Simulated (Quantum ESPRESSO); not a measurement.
Field gradients of Cs2RbScBr6 from PBE PAW (JTH datasets; density from pw.x of a modified build of Quantum ESPRESSO, gradients reconstructed from it by a script), 20 Ha, k-mesh 4×4×4 through Γ:

```
Cs2RbScBr6
1.0
    0.00000     5.94837     5.94837
    5.94837     0.00000     5.94837
    5.94837     5.94837     0.00000
Cs Rb Sc Br
2 1 1 6
Direct
  0.75000   0.75000   0.75000
  0.25000   0.25000   0.25000
  0.50000   0.50000   0.50000
  0.00000   0.00000   0.00000
  0.77603   0.22397   0.22397
  0.22397   0.77603   0.77603
  0.22397   0.77603   0.22397
  0.77603   0.22397   0.77603
  0.22397   0.22397   0.77603
  0.77603   0.77603   0.22397
```
The geometry is a computed Materials Project entry, not a measured one. It is Cs2RbScBr6 in Fm-3m; whether this form has been observed was not checked. Stability against distortions was not tested. The run has no spin polarisation.

Vzz is the sum of three terms, each taken along its main axis: the smooth valence density, the ions (nucleus and frozen core) with the augmentation charges of all other spheres, and the all-electron minus smooth density in the atom's own sphere. The split hangs on the datasets.  Cores are frozen. Against all-electron runs on small test molecules, this scheme's |Vzz| missed by −5 % on Br.

| site | smooth valence density | ions and other spheres | own sphere | Vzz (a.u.) |
|---|---|---|---|---|
| Br (atoms 5, 6, 7, 8, 9, 10) | -0.159 | 0.189 | [?] | [?] |

Question: Fill in the missing entries.

Answer: 
- Br (atoms 5, 6, 7, 8, 9, 10), own sphere: 1.157
- Br (atoms 5, 6, 7, 8, 9, 10), Vzz (a.u.): 1.186
